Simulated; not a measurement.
# YN/CaO: short-period superlattices

Aim: gap, minibands and decay constants of YN/CaO superlattices of several periods. The crystals are YN rock salt(001) and CaO rock salt(001), on a common net of side 3.472 Å (+0.0 % and +1.7 % against typed lattice constants near PBE's). Layer spacings come from each crystal relaxed along the normal on that net, and the joins take the mean spacing. The stacks are then relaxed. The first steps treat the bulk crystals alone. r2SCAN has lattice constants of its own, so the true strain differs.

Calculated with an electronic-structure code; r2SCAN DFT, plane waves, PAW files, in the first sound run; inputs show where later runs differ.

Most raw output is cut from this account.

## Step 1: The structure

The structure is cubic, space group Fm-3m (No. 225). The conventional cell has a = 4.910 Å, b = 4.910 Å, c = 4.910 Å, α = 90.00°, β = 90.00°, γ = 90.00°. Nearest to N lie 6 Y at 2.45 to 2.46 Å. Nearest to Y lie 6 N at 2.45 to 2.46 Å. Farther neighbours and most contacts between anions are not listed.

Coordinates:

```xyz
4
Lattice="3.4720 0.0000 0.0000 0.0000 3.4720 0.0000 0.0000 0.0000 4.9099" Properties=species:S:1:pos:R:3 pbc="T T T"
N     0.0000    0.0000    0.0000
Y     1.7360    1.7360    0.0000
N     1.7360    1.7360    2.4549
Y     0.0000    0.0000    2.4549
```

## Step 2: Relaxing along the normal, strain 0, crystal YN rock salt(001)

The crystal is held to the common net and relaxed along the normal.

The input, input.yaml:

```yaml
crystal:
  lattice:
    - [3.472, 0.0, 0.0]
    - [0.0, 3.472, 0.0]
    - [0.0, 0.0, 4.909895358]
  atoms:
    - { symbol: "N", position: [0.0, 0.0, 0.0] }
    - { symbol: "Y", position: [0.5, 0.5, 0.0] }
    - { symbol: "N", position: [0.5, 0.5, 0.5] }
    - { symbol: "Y", position: [0.0, 0.0, 0.5] }
kpoints:
  mp_grid: { grid: [8, 8, 6] }
scf:
  occupations: { method: fixed }
  max_iter: 120
hamiltonian:
  xc: r2scan
output: {}
relax:
  f_tol: 0.01
  max_steps: 40
  cell: { fix: [a, b, angles] }
```

On the command line:

```console
dft run input.yaml --threads 4 --pin off --max-ram 10240MiB --backend cpu --events-out ev --progress --plain --runs-dir out
```

Run time: 6.4 s. Hardware: 4 threads of Arm Neoverse V2, shared host; peak memory 0.51 GiB; 24 s of CPU time.

Step by step:

| step | energy less that of the first step (eV) | largest force component (eV/Å) | pressure (GPa) | volume (Å³) |
| --- | --- | --- | --- | --- |
| 1 | 0.0000 | 0.0000 | -1.46 | 59.19 |
| 2 | -0.0010 | 0.0000 | -0.31 | 58.79 |
| 3 | -0.0013 | 0.0000 | -0.73 | 58.93 |
| 4* | -0.0012 | 0.0000 | -0.73 | 58.93 |

Relaxation steps marked * repeat the geometry before them on a plane-wave basis chosen anew for their cell, so energy and pressure can jump there.

Forces are held to the 32 operations that the run works with; a distortion that breaks them can't arise in this run.

| cell as run | before | after | change |
| --- | --- | --- | --- |
| a (Å) | 3.472 | 3.472 | +0.0 % |
| b (Å) | 3.472 | 3.472 | +0.0 % |
| c (Å) | 4.910 | 4.889 | -0.4 % |
| volume (Å³/atom) | 14.80 | 14.73 | -0.4 % |

The relaxed structure:

```xyz
4
Lattice="3.4720 0.0000 0.0000 0.0000 3.4720 0.0000 0.0000 0.0000 4.8886" Properties=species:S:1:pos:R:3 pbc="T T T"
N     0.0000    0.0000    0.0000
Y     1.7360    1.7360    0.0000
N     1.7360    1.7360    2.4443
Y     0.0000    0.0000    2.4443
```

This step gave:

```yaml
free_energy: -8496.9518 eV
fermi_energy: 11.73 eV
pressure: -0.7304 GPa
```

## Step 3: Band edges, strain 0, crystal YN rock salt(001)

The band edges of this cell are searched, off the mesh as well.

input.yaml: that of step 2 with these lines changed.

```diff
@@ -4,3 +4,3 @@
     - [0.0, 3.472, 0.0]
-    - [0.0, 0.0, 4.909895358]
+    - [0.0, 0.0, 4.8885649539]
   atoms:
@@ -12,2 +12,3 @@
   mp_grid: { grid: [8, 8, 6] }
+  band_path: { path: [VBM, CBM], npoints: 24 }
 scf:
@@ -17,6 +18,7 @@
   xc: r2scan
-output: {}
-relax:
-  f_tol: 0.01
-  max_steps: 40
-  cell: { fix: [a, b, angles] }
+output:
+  eigenvalues: true
+checkpoint:
+  write: YN.run
+  compress: false
+  write_wavefunctions: false
```

It took 4 s on 4 threads; peak memory 0.46 GiB.

This step gave:

| Item | Value |
| --- | --- |
| gap on the k-mesh | 0.5672 eV |
| gap on path | 0.5672 eV, by band count; negative where bands overlap |
| edge places on path | 0, 0 1/A along the path |

Levels at VBM (eV): -1.52, -0.43, -0.43, -0.02, -0.02, 0.00, 0.57, 3.52, 3.52, 3.56.

The searched edges give 0.567 eV, as on the mesh.

## Step 4: Relaxing along the normal, strain 0.0166, crystal CaO rock salt(001)

System of this step: CaO. The structure is tetragonal, space group I4/mmm (No. 139). The conventional cell has a = 3.472 Å, b = 3.472 Å, c = 4.774 Å, α = 90.00°, β = 90.00°, γ = 90.00°. O has 6 Ca at 2.39 to 2.46 Å nearest. Nearest to Ca lie 6 O at 2.39 to 2.46 Å. Farther neighbours and most contacts between anions are not listed.

The input, input.yaml:

```yaml
crystal:
  lattice:
    - [3.472, 0.0, 0.0]
    - [0.0, 3.472, 0.0]
    - [0.0, 0.0, 4.773895358]
  atoms:
    - { symbol: O, position: [0.0, 0.0, 0.0] }
    - { symbol: Ca, position: [0.5, 0.5, 0.0] }
    - { symbol: O, position: [0.5, 0.5, 0.5] }
    - { symbol: Ca, position: [0.0, 0.0, 0.5] }
kpoints:
  mp_grid: { grid: [8, 8, 6] }
scf:
  occupations: { method: fixed }
  max_iter: 120
hamiltonian:
  xc: r2scan
output: {}
relax:
  f_tol: 0.01
  max_steps: 40
  cell: { fix: [a, b, angles] }
```

It took 6 s on 4 threads; peak memory 0.49 GiB.

The steps of the relaxation:

| step | energy less that of the first step (eV) | largest force component (eV/Å) | pressure (GPa) | volume (Å³) |
| --- | --- | --- | --- | --- |
| 1 | 0.0000 | 0.0000 | -4.41 | 57.55 |
| 2 | -0.0024 | 0.0000 | -3.69 | 57.18 |
| 3 | -0.0025 | 0.0000 | -3.55 | 57.12 |
| 4* | -0.0024 | 0.0000 | -3.55 | 57.12 |

Relaxation steps marked * repeat the geometry before them on a plane-wave basis chosen anew for their cell, so energy and pressure can jump there.

Forces are held to the 32 operations that the run works with; a distortion that breaks them can't arise in this run.

| conventional cell, symmetrised | before | after | change |
| --- | --- | --- | --- |
| a (Å) | 3.472 | 3.472 | +0.0 % |
| b (Å) | 3.472 | 3.472 | +0.0 % |
| c (Å) | 4.774 | 4.738 | -0.7 % |
| volume (Å³/atom) | 14.39 | 14.28 | -0.7 % |

The relaxed structure:

```xyz
4
Lattice="3.4720 0.0000 0.0000 0.0000 3.4720 0.0000 0.0000 0.0000 4.7383" Properties=species:S:1:pos:R:3 pbc="T T T"
O     0.0000    0.0000    0.0000
Ca    1.7360    1.7360    0.0000
O     1.7360    1.7360    2.3691
Ca    0.0000    0.0000    2.3691
```

This step gave:

| Item | Value |
| --- | --- |
| free energy | -4788.1416 eV |
| Fermi energy | 7.098 eV |
| pressure | -3.552 GPa |

## Step 5: Band edges, strain 0.0166, crystal CaO rock salt(001)

The band edges of the next crystal.

input.yaml: that of step 4 with these lines changed.

```diff
@@ -4,3 +4,3 @@
     - [0.0, 3.472, 0.0]
-    - [0.0, 0.0, 4.773895358]
+    - [0.0, 0.0, 4.7382723825]
   atoms:
@@ -12,2 +12,3 @@
   mp_grid: { grid: [8, 8, 6] }
+  band_path: { path: [VBM, CBM], npoints: 24 }
 scf:
@@ -17,6 +18,7 @@
   xc: r2scan
-output: {}
-relax:
-  f_tol: 0.01
-  max_steps: 40
-  cell: { fix: [a, b, angles] }
+output:
+  eigenvalues: true
+checkpoint:
+  write: CaO.run
+  compress: false
+  write_wavefunctions: false
```

It took 3.6 s on 4 threads; peak memory 0.44 GiB.

This step gave:

- gap on the k-mesh: 4.072 eV
- gap on path: 4.072 eV, by band count; negative where bands overlap

Levels at VBM (eV): -1.23, -0.50, -0.50, -0.08, -0.08, 0.00, 4.07, 5.10, 6.66, 6.66.

The searched edges give 4.07 eV, as on the mesh.

## Step 6: Relaxing the interfaces, stack YN 4 / CaO 4, atomic layers of each crystal 4×4

System of this step: YN (4) / CaO (4). The cell holds 16 atoms: 4 N, 4 Y, 4 O and 4 Ca. Its edges and angles: a = 3.472 Å, b = 3.472 Å, c = 19.254 Å, α = 90.0°, β = 90.0°, γ = 90.0°. Regions: 0: YN, 8 atoms (4 N and 4 Y); 1: CaO, 8 atoms (4 O and 4 Ca). The structure's axis is c.

The stack is relaxed at a fixed cell, since the spacings at the joins were only estimated. The total length stays as laid.

The input, input.yaml:

```yaml
crystal:
  lattice:
    - [3.472, 0.0, 0.0]
    - [0.0, 3.472, 0.0]
    - [0.0, 0.0, 19.2536746728]
  atoms:
    - { symbol: "N", position: [0.0, 0.0, 0.0] }
    - { symbol: "Y", position: [0.5, 0.5, 0.0] }
    - { symbol: "N", position: [0.5, 0.5, 0.1269514791] }
    - { symbol: "Y", position: [0.0, 0.0, 0.1269514791] }
    - { symbol: "N", position: [0.0, 0.0, 0.2539029581] }
    - { symbol: "Y", position: [0.5, 0.5, 0.2539029581] }
    - { symbol: "N", position: [0.5, 0.5, 0.3808544372] }
    - { symbol: "Y", position: [0.0, 0.0, 0.3808544372] }
    - { symbol: O, position: [0.0, 0.0, 0.5058544372] }
    - { symbol: Ca, position: [0.5, 0.5, 0.5058544372] }
    - { symbol: O, position: [0.5, 0.5, 0.6289029581] }
    - { symbol: Ca, position: [0.0, 0.0, 0.6289029581] }
    - { symbol: O, position: [0.0, 0.0, 0.7519514791] }
    - { symbol: Ca, position: [0.5, 0.5, 0.7519514791] }
    - { symbol: O, position: [0.5, 0.5, 0.875] }
    - { symbol: Ca, position: [0.0, 0.0, 0.875] }
kpoints:
  mp_grid: { grid: [8, 8, 2] }
scf:
  occupations: { method: fixed }
  max_iter: 120
hamiltonian:
  xc: r2scan
output:
  eigenvalues: false
  forces: true
relax:
  f_tol: 0.02
  max_steps: 40
```

Wall time 52 s (4 threads); peak memory 1.5 GiB.

Step by step:

| step | energy less that of the first step (eV) | largest force component (eV/Å) |
| --- | --- | --- |
| 1 | 0.0000 | 0.3334 |
| 2 | 0.0143 | 0.3600 |
| 3 | -0.0132 | 0.1435 |
| 4 | -0.0153 | 0.0290 |
| 5 | -0.0154 | 0.0068 |

Relaxation step 2 was tried and not accepted.

The run keeps the 16 symmetry operations that it works with, so distortions that break them were not tested.

The atoms that moved most (Å):

| atom | dx | dy | dz | length |
| --- | --- | --- | --- | --- |
| N1 | 0.000 | 0.000 | 0.033 | 0.033 |
| N7 | 0.000 | 0.000 | -0.033 | 0.033 |
| O9 | 0.000 | 0.000 | -0.016 | 0.016 |
| O15 | 0.000 | 0.000 | 0.016 | 0.016 |
| Y2 | 0.000 | 0.000 | 0.014 | 0.014 |
| Y8 | 0.000 | 0.000 | -0.014 | 0.014 |
| O11 | 0.000 | 0.000 | 0.008 | 0.008 |
| O13 | 0.000 | 0.000 | -0.008 | 0.008 |

The relaxed structure:

```xyz
16
Lattice="3.4720 0.0000 0.0000 0.0000 3.4720 0.0000 0.0000 0.0000 19.2537" Properties=species:S:1:pos:R:3 pbc="T T T"
N     0.0000    0.0000    0.0329
Y     1.7360    1.7360    0.0140
N     1.7360    1.7360    2.4367
Y     0.0000    0.0000    2.4449
N     0.0000    0.0000    4.8961
Y     1.7360    1.7360    4.8879
N     1.7360    1.7360    7.3000
Y     0.0000    0.0000    7.3189
O     0.0000    0.0000    9.7240
Ca    1.7360    1.7360    9.7435
O     1.7360    1.7360   12.1168
Ca    0.0000    0.0000   12.1092
O     0.0000    0.0000   14.4697
Ca    1.7360    1.7360   14.4773
O     1.7360    1.7360   16.8625
Ca    0.0000    0.0000   16.8430
```

This step gave:

```
free energy  : -26570.0252 eV
Fermi energy : 10.40 eV
```

The largest force component on a free atom ends at 0.0068 eV/Å.

## Step 7: Band edges of the superlattice, atomic layers of each crystal 4×4

The band edges of this cell are searched, off the mesh as well. The next step's energy window follows from its gap.

The input, input.yaml:

```yaml
crystal:
  lattice:
    - [3.472, 0.0, 0.0]
    - [0.0, 3.472, 0.0]
    - [0.0, 0.0, 19.2536746728]
  atoms:
    - { symbol: "N", position: [0.0, 0.0, 0.0017085839] }
    - { symbol: "Y", position: [0.5, 0.5, 0.000726732] }
    - { symbol: "N", position: [0.5, 0.5, 0.1265577359] }
    - { symbol: "Y", position: [0.0, 0.0, 0.1269838562] }
    - { symbol: "N", position: [0.0, 0.0, 0.2542967013] }
    - { symbol: "Y", position: [0.5, 0.5, 0.253870581] }
    - { symbol: "N", position: [0.5, 0.5, 0.3791458533] }
    - { symbol: "Y", position: [0.0, 0.0, 0.3801277052] }
    - { symbol: O, position: [0.0, 0.0, 0.5050467984] }
    - { symbol: Ca, position: [0.5, 0.5, 0.5060604988] }
    - { symbol: O, position: [0.5, 0.5, 0.6293242866] }
    - { symbol: Ca, position: [0.0, 0.0, 0.6289311765] }
    - { symbol: O, position: [0.0, 0.0, 0.7515301506] }
    - { symbol: Ca, position: [0.5, 0.5, 0.7519232607] }
    - { symbol: O, position: [0.5, 0.5, 0.8758076388] }
    - { symbol: Ca, position: [0.0, 0.0, 0.8747939384] }
kpoints:
  mp_grid: { grid: [8, 8, 2] }
  band_path: { path: [VBM, CBM], npoints: 24 }
scf:
  occupations: { method: fixed }
  max_iter: 120
hamiltonian:
  xc: r2scan
output:
  eigenvalues: true
  write_potential: true
  write_density: true
  volumetric_format: npy
  elf: true
```

The job ended after 54 s (4 threads; peak memory 1.5 GiB).

This step gave:

```
gap on the k-mesh : 0.8188 eV
gap on path       : 0.8188 eV, by band count; negative where bands overlap
```

Levels at VBM (eV): -3.75, -3.55, -3.48, -2.71, -2.55, -2.55, -2.52, -2.52, -2.42, -2.42, -2.23, -2.23, -2.16, -1.91, -1.50, -0.47, -0.39, -0.39, -0.37, -0.37, -0.22, -0.22, 0.00, 0.00, 0.82, 1.27, 1.96, 2.43, 2.77, 3.38, 3.42, 3.95, 3.95, 3.97, 4.24, 4.63, 4.86, 4.86, 4.88, 5.07.

Electrostatic potential energy in the ca plane at fractional y = 0.000, with atoms of N and Y and O and Ca within 0.2 Å of it. With pseudopotentials it is smooth inside the atoms' cores, unlike the true potential.

Values in eV, 5 rows by 16 columns, each cell a mean:
```
  4 -19 -31   8 -18   7 -26 -25   6 -14   8 -29  -9   0  -6   1
 13   6   3  12  13  12   4   4  12  13  11   5   8  13  13  10
 12  11  11  12  12  12  11  11  12  12  12  11  11  12  12  12
 12   0  -5  11  10  12  -3  -2  12  11  11  -1   5  12  11   8
 -1 -25 -37   6 -30   4 -32 -31   3 -25   6 -36 -14  -6 -15  -2
```
Columns run along c (16.0 Å, from fractional 0.03 to 0.86 of the cell; values clipped at the 3rd and 97th percentile), rows up along a (3.5 Å). Atoms in or near the plane, at fractional coordinates: Y at (0.13, 0.00), N at (0.25, 0.00), Y at (0.38, 0.00), O at (0.51, 0.00), Ca at (0.63, 0.00), O at (0.75, 0.00).

ELF in the ca plane at fractional y = 0.000, with atoms of N and Y and O and Ca within 0.2 Å of it. It is the smooth field of the valence electrons, not physical close to the nuclei.

Values, 5 rows by 16 columns, each cell a mean:
```
0.71 0.41 0.78 0.43 0.71 0.72 0.42 0.78 0.39 0.73 0.68 0.45 0.81 0.36 0.75 0.53
0.51 0.12 0.26 0.11 0.47 0.48 0.11 0.27 0.08 0.40 0.35 0.08 0.20 0.11 0.46 0.25
0.15 0.08 0.06 0.07 0.13 0.13 0.07 0.06 0.05 0.07 0.06 0.03 0.03 0.03 0.08 0.05
0.66 0.19 0.48 0.18 0.61 0.63 0.18 0.48 0.15 0.57 0.50 0.17 0.40 0.17 0.63 0.36
0.62 0.47 0.72 0.49 0.66 0.65 0.48 0.72 0.45 0.69 0.67 0.51 0.82 0.41 0.67 0.55
```
Columns run along c (16.0 Å, from fractional 0.00 to 0.83 of the cell), rows up along a (3.5 Å). Atoms in or near the plane, at fractional coordinates: N at (0.00, 0.00), Y at (0.13, 0.00), N at (0.25, 0.00), Y at (0.38, 0.00), O at (0.51, 0.00), Ca at (0.63, 0.00), O at (0.75, 0.00).

Valence density in the ca plane at fractional y = 0.000, with atoms of N and Y and O and Ca within 0.2 Å of it. It is the smooth field of the valence electrons, not physical close to the nuclei.

Values in e/Å³, 5 rows by 16 columns, each cell a mean:
```
1.6 0.6 2.8 0.8 1.3 1.4 0.7 2.8 0.6 2.2 1.5 1.1 3.2 0.4 2.8 0.8
0.3 0.1 0.4 0.1 0.2 0.2 0.1 0.4 0.1 0.2 0.2 0.1 0.2 0.1 0.2 0.1
0.1 0.1 0.1 0.1 0.1 0.1 0.1 0.1 0.1 0.1 0.1 0.0 0.1 0.0 0.1 0.0
0.5 0.2 0.8 0.2 0.4 0.4 0.2 0.8 0.2 0.4 0.3 0.2 0.6 0.1 0.5 0.2
2.1 0.8 3.2 1.0 1.7 1.9 0.9 3.3 0.8 3.2 2.1 1.5 4.4 0.5 4.1 1.1
```
Columns run along c (16.0 Å, from fractional 0.00 to 0.83 of the cell), rows up along a (3.5 Å). Atoms in or near the plane, at fractional coordinates: N at (0.00, 0.00), Y at (0.13, 0.00), N at (0.25, 0.00), Y at (0.38, 0.00), O at (0.51, 0.00), Ca at (0.63, 0.00), O at (0.75, 0.00).

The searched edges give 0.819 eV, as on the mesh.

## Step 8: Minibands and complex bands along the stacking, atomic layers of each crystal 4×4, gap between the searched band edges 0.818843 eV

This step: r2SCAN DFT, plane waves, PAW files; complex bands by layer matching along the plane's normal.

The whole cell is now the period, so open channels are minibands and Im kz is the decay through the stack.

input.yaml: that of step 7 with these lines changed.

```diff
@@ -24,3 +24,2 @@
   mp_grid: { grid: [8, 8, 2] }
-  band_path: { path: [VBM, CBM], npoints: 24 }
 scf:
@@ -32,5 +31,6 @@
   eigenvalues: true
-  write_potential: true
-  write_density: true
-  volumetric_format: npy
-  elf: true
+  transmission:
+    leads: [[0, 0]]
+    kpoints: [[0.0, 0.0], [0.5, 0.0]]
+    e_range: [-1.5, 2.32]
+    de: 0.05
```

It took 34 s on 4 threads; peak memory 1.5 GiB; 1.8 min of CPU time.

Numbers from this step:

* decay constant at the filling level, zone centre: 0.2281 Å⁻¹
* decay constant at the filling level, slowest listed point: 0.2281 Å⁻¹

Lower lead, k parallel (0, 0); values up to 0.93602 1/Å, a degenerate pair printed once or twice; energies at which all values exceed this have no row. Table of Im kz of the slowest decaying states by energy, zero at the highest filled level on the SCF mesh:

| energy (eV) | decay 1 (Å⁻¹) | decay 2 (Å⁻¹) | decay 3 (Å⁻¹) | decay 4 (Å⁻¹) |
| --- | --- | --- | --- | --- |
| -1.5000 | 0.00636 | 0.256 | 0.610 | 0.771 |
| -1.2500 | 0.109 | 0.322 | 0.592 | 0.762 |
| -1.0000 | 0.129 | 0.362 | 0.567 | 0.737 |
| -0.7500 | 0.116 | 0.391 | 0.537 | 0.681 |
| -0.5000 | 0.414 | 0.523 | 0.758 | - |
| -0.2500 | 0.147 | 0.259 | 0.433 | 0.636 |
| 0.0000 | 0.0585 | 0.190 | 0.449 | 0.641 |
| 0.2500 | 0.217 | 0.395 | 0.462 | 0.569 |
| 0.5000 | 0.235 | 0.440 | 0.473 | 0.480 |
| 0.7500 | 0.247 | 0.332 | 0.460 | 0.483 |
| 1.0000 | 0.255 | 0.294 | 0.469 | 0.491 |
| 1.2500 | 0.143 | 0.260 | 0.471 | 0.498 |
| 1.5000 | 0.220 | 0.262 | 0.466 | 0.503 |
| 1.7500 | 0.177 | 0.261 | 0.458 | 0.508 |
| 2.0000 | 0.257 | 0.445 | 0.512 | 0.887 |
| 2.2500 | 0.0348 | 0.249 | 0.428 | 0.514 |

Lower lead, k parallel (0.5, 0); values up to 0.93602 1/Å, a degenerate pair printed once or twice; energies at which all values exceed this have no row. Table of Im kz of the slowest decaying states by energy, zero at the highest filled level on the SCF mesh:

| energy (eV) | decay 1 (Å⁻¹) | decay 2 (Å⁻¹) | decay 3 (Å⁻¹) | decay 4 (Å⁻¹) |
| --- | --- | --- | --- | --- |
| -1.400 | 0.213 | 0.213 | 0.580 | 0.618 |
| -1.200 | 0.300 | 0.585 | 0.645 | - |
| -1.000 | 0.344 | 0.344 | 0.588 | 0.664 |
| -0.800 | 0.376 | 0.589 | 0.679 | - |
| -0.600 | 0.401 | 0.587 | 0.690 | - |
| -0.400 | 0.423 | 0.583 | 0.698 | - |
| -0.200 | 0.443 | 0.577 | 0.704 | - |
| 0.000 | 0.462 | 0.567 | 0.708 | - |
| 0.200 | 0.484 | 0.552 | 0.552 | 0.711 |
| 0.400 | 0.520 | 0.712 | - | - |
| 0.600 | 0.520 | 0.711 | - | - |
| 0.800 | 0.520 | 0.709 | - | - |
| 1.000 | 0.518 | 0.707 | - | - |
| 1.200 | 0.516 | 0.703 | - | - |
| 1.400 | 0.512 | 0.698 | - | - |
| 1.600 | 0.507 | 0.507 | 0.692 | - |
| 1.800 | 0.502 | 0.685 | - | - |
| 2.000 | 0.495 | 0.678 | - | - |
| 2.200 | 0.488 | 0.669 | - | - |

At the listed wavevectors the last open channel is at -0.50 eV and the next at +2.00 eV on the grid, wider than the gap, since narrow bands can fall between grid energies. At +0.40 eV, the grid energy nearest the filling level (the middle of the gap on the SCF mesh), the slowest state at the listed wavevectors decays with κ = 0.228 Å⁻¹, its amplitude falling by e over 4.4 Å.

(Continued in part 2 of 2.)

[Logs are printed without paths, hosts, clocks, repeated set-up lines and the standing remarks that a program may print on its own settings, such as how far it seeks lower states.]

[Hosts, paths, dates, database ids (printed as entryN), source tags and the programs' standing remarks are cut or masked in the printed files.]
